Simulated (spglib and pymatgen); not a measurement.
**Zr₃Ga₂ in P4/mbm**

```cif
data_Ga4Zr6
_chemical_formula_sum 'Zr6 Ga4'
_space_group_name_H-M_alt 'P4/mbm'
_space_group_IT_number 127
_space_group_name_Hall '-P 4 2ab'
_cell_length_a 7.33372
_cell_length_b 7.33372
_cell_length_c 3.70420
_cell_angle_alpha 90.000
_cell_angle_beta 90.000
_cell_angle_gamma 90.000
loop_
_atom_site_label
_atom_site_type_symbol
_atom_site_symmetry_multiplicity
_atom_site_Wyckoff_symbol
_atom_site_fract_x
_atom_site_fract_y
_atom_site_fract_z
_atom_site_occupancy
Zr1 Zr 2 a 0.00000 0.00000 0.00000 1
Zr2 Zr 4 h 0.32346 0.17654 0.50000 1
Ga1 Ga 4 g 0.12303 0.37697 0.00000 1
```

Problem. How many optical modes are there at Γ, of which symmetry, and which show in IR and Raman spectra?

Solution. Point group 4/mmm, 10 atoms in the primitive cell, 30 modes. Γ = 2A1g + 2A2g + 2B1g + 2B2g + 2Eg + A1u + 3A2u + 2B1u + 6Eu. Acoustic: A2u + Eu. IR active: 2A2u + 5Eu. Raman active: 2A1g + 2B1g + 2B2g + 2Eg. Silent: 2A2g + A1u + 2B1u. (Labels as in phonopy's character tables, standard setting.)

The structure is the DFT-relaxed one (GGA, GGA+U or r2SCAN) of Materials Project entry mp-30684. Worked out with spglib and pymatgen to 0.01 Å.
